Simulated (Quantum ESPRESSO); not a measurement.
A zone-centre phonon calculation of KBr (Fm-3m, 2 atoms in the cell) with Quantum ESPRESSO.

Method of the run: PBE, SSSP 1.1.2 efficiency (PBE) pseudopotentials (plane waves; Quantum ESPRESSO).

```
CELL_PARAMETERS angstrom
     -3.28350     0.00000     3.28350
      0.00000     3.28350     3.28350
     -3.28350     3.28350     0.00000
ATOMIC_POSITIONS crystal
  K  0.00000 0.00000 0.00000
  Br 0.50000 0.50000 0.50000
```

Reference input (self-consistent single point, DFT, PBE, plane waves, SSSP 1.1.2 efficiency (PBE) pseudopotentials): ecutwfc = 50 Ry; ecutrho = 400 Ry; occupations = smearing; smearing = fd; degauss = 0.000734986 Ry; potentials = {K: K.pbe-spn-kjpaw_psl.1.0.0.UPF, Br: br_pbe_v1.4.uspp.F.UPF}; K_POINTS = automatic 3 3 3 0 0 0; conv_thr = 1e-08 Ry; mixing_beta = 0.7. This run's input differs from it in these lines:

```diff
@@ -15,8 +15,7 @@
     ecutrho = 400
-    occupations = 'smearing'
-    smearing = 'fd'
-    degauss = 0.000734986
+    occupations = 'fixed'
+    nbnd = 10
 /
 &electrons
-    conv_thr = 1e-8
+    conv_thr = 7.3e-09
     mixing_beta = 0.7
```

Step 2 (ph.x):

```fortran
phonons at the zone centre
&inputph
    prefix = 'run'
    outdir = './tmp/'
    tr2_ph = 1.0d-14
    fildyn = 'dyn.G'
    epsil = .true.
/
0.0 0.0 0.0
```

Step 3 (dynmat.x):

```fortran
&input
    fildyn = 'dyn.G'
    asr = 'crystal'
/
```

Output, abridged:

Output of step 1:

```
     Self-consistent Calculation

     iteration #  1     ecut=    50.00 Ry     beta= 0.70

     Threshold (ethr) on eigenvalues was too large:
     Diagonalizing with lowered threshold

     total energy              =    -160.10034958 Ry
     estimated scf accuracy    <       0.04765700 Ry

     iteration #  2     ecut=    50.00 Ry     beta= 0.70

     total energy              =    -160.11427631 Ry
     estimated scf accuracy    <       0.00990825 Ry

     iteration #  3     ecut=    50.00 Ry     beta= 0.70

     total energy              =    -160.11638837 Ry
     estimated scf accuracy    <       0.00021966 Ry

   [... 3 blocks of this kind left out ...]

     iteration #  7     ecut=    50.00 Ry     beta= 0.70

     total energy              =    -160.11645030 Ry
     estimated scf accuracy    <       0.00000001 Ry

     iteration #  8     ecut=    50.00 Ry     beta= 0.70
     End of self-consistent calculation

     highest occupied, lowest unoccupied level (ev):     1.2131    5.6867

!    total energy              =    -160.11645030 Ry
     estimated scf accuracy    <          4.7E-10 Ry

     convergence has been achieved in   8 iterations

     Forces acting on atoms (cartesian axes, Ry/au):

     atom    1 type  1   force =     0.00000000    0.00000000    0.00000000
     atom    2 type  2   force =     0.00000000    0.00000000    0.00000000

     Total force =     0.000000     Total SCF correction =     0.000000

          total   stress  (Ry/bohr**3)                   (kbar)     P=        9.31
   0.00006328   0.00000000   0.00000000            9.31        0.00        0.00
   0.00000000   0.00006328   0.00000000            0.00        9.31        0.00
   0.00000000   0.00000000   0.00006328            0.00        0.00        9.31

   JOB DONE.
```

Output of step 2:

```
     Reading xml data from directory:

     ./tmp/run.save/
     file K.pbe-spn-kjpaw_psl.1.0.0.UPF: wavefunction(s)  3S renormalized

     G-vector sticks info
     --------------------
     sticks:   dense  smooth     PW     G-vecs:    dense   smooth      PW
     Sum        2107    1069    301                64623    22995    3479

     Reading collected, re-writing distributed wavefunctions in ./tmp/

     Number and degeneracy of irreps per q-point
       N         xq(1)         xq(2)         xq(3)   N irreps
       1   0.000000000   0.000000000   0.000000000       2
        3   3

     Calculation of q =    0.0000000   0.0000000   0.0000000

     phonons at the zone centre

     bravais-lattice index     =            2
     lattice parameter (alat)  =      12.4098  a.u.
   [... lines left out ...]
     Q(r) pseudized with  8 coefficients,  rinner =    1.100   1.100   1.100
                                                       1.100   1.100

     Mode symmetry, O_h (m-3m)  point group:

     Electric field:
     Dielectric constant
     Born effective charges as d Force / d E

     Atomic displacements:
     There are    2 irreducible representations

     Representation     1      3 modes -  To be done

     Representation     2      3 modes -  To be done

     Alpha used in Ewald sum =   2.8000
     Electric Fields Calculation

      iter #   1   av.it.:   5.4
      thresh= 1.000E-02 alpha_mix =  0.700 |ddv_scf|^2 =  2.977E-08

      iter #   2   av.it.:  11.2
      thresh= 1.725E-05 alpha_mix =  0.700 |ddv_scf|^2 =  2.868E-09

   [... 3 blocks of this kind left out ...]

      iter #   6   av.it.:  11.0
      thresh= 2.545E-08 alpha_mix =  0.700 |ddv_scf|^2 =  3.917E-16

     End of electric fields calculation
          Dielectric constant in cartesian axis

          (       2.620949620      -0.000000000       0.000000000 )
          (      -0.000000000       2.620949620       0.000000000 )
          (      -0.000000000       0.000000000       2.620949620 )

          Effective charges (d Force / dE) in cartesian axis without acoustic sum rule applied (asr)

           atom    1  K     Mean Z*:        1.12593
      Ex  (        1.12593        0.00000        0.00000 )
      Ey  (        0.00000        1.12593       -0.00000 )
      Ez  (        0.00000       -0.00000        1.12593 )
           atom    2  Br    Mean Z*:       -1.16749
      Ex  (       -1.16749        0.00000       -0.00000 )
      Ey  (        0.00000       -1.16749        0.00000 )
      Ez  (       -0.00000       -0.00000       -1.16749 )

          Effective charges Sum: Mean:       -0.04157
   [... lines left out ...]
     freq (    3) =       0.293613 [THz] =       9.793878 [cm-1]
     freq (    4) =       3.461741 [THz] =     115.471239 [cm-1]
     freq (    5) =       3.461741 [THz] =     115.471239 [cm-1]
     freq (    6) =       3.461741 [THz] =     115.471239 [cm-1]
 **************************************************************************

     Mode symmetry, O_h (m-3m)  point group:

     freq (   1-   3) =          9.8  [cm-1]   --> T_1u G_15  G_4- I
     freq (   4-   6) =        115.5  [cm-1]   --> T_1u G_15  G_4- I
   JOB DONE.
```

Output of step 3:

```
     diagonalizing the dynamical matrix ...

 q =      0.00000000     0.00000000     0.00000000
 **************************************************************************
     freq (    1) =      -0.000000 [THz] =      -0.000002 [cm-1]
 (  0.000000   0.000000    -0.401571   0.000000     0.582014   0.000000   )
 (  0.000000   0.000000    -0.401571   0.000000     0.582014   0.000000   )
     freq (    2) =      -0.000000 [THz] =      -0.000001 [cm-1]
 (  0.707107   0.000000     0.000000   0.000000     0.000000   0.000000   )
 (  0.707107  -0.000000     0.000000   0.000000     0.000000   0.000000   )
     freq (    3) =       0.000000 [THz] =       0.000000 [cm-1]
 (  0.000000   0.000000     0.582014   0.000000     0.401571   0.000000   )
 (  0.000000   0.000000     0.582014   0.000000     0.401571   0.000000   )
     freq (    4) =       3.459861 [THz] =     115.408528 [cm-1]
 (  0.000000   0.000000     0.000000   0.000000     0.898233   0.000000   )
 (  0.000000   0.000000     0.000000   0.000000    -0.439520   0.000000   )
     freq (    5) =       3.459861 [THz] =     115.408528 [cm-1]
 (  0.000000   0.000000    -0.898233   0.000000     0.000000   0.000000   )

     Polarizability (A^3 units)
     multiply by 0.649217 for Clausius-Mossotti correction
         9.132732   -0.000000   -0.000000
        -0.000000    9.132732    0.000000
         0.000000    0.000000    9.132732

     IR activities are in (D/A)^2/amu units

# mode   [cm-1]    [THz]      IR
    1     -0.00   -0.0000    0.0000
    2     -0.00   -0.0000    0.0000
    3      0.00    0.0000    0.0000
    4    115.41    3.4599    1.1556
    5    115.41    3.4599    1.1556
    6    115.41    3.4599    1.1556

   JOB DONE.
```

The run converged in 8 iterations. 

Summary of the result:
* **Free energy E − TS**: -2178.4953 eV
* **Top of the valence band (on the code's own zero)**: 1.21 eV
* **Gap on the k-point mesh**: 4.47 eV
* **Pressure**: 0.93 GPa
* **Zone-centre frequencies (cm⁻¹; negative means imaginary)**: 0, 0, 0, 115, 115, 115
* **ε∞ at this k-point mesh, which may be far from converged in small-gap cells (xx, yy, zz)**: 2.62, 2.62, 2.62
* **Born charges at this mesh (mean of the diagonal, e)**: K 1.15, Br -1.15

The starting cell has typed, rounded lattice constants, without a prior relaxation at this level. Its lattice was rescaled by up to half a per cent. The frequencies listed for the zone centre hold no LO-TO term.
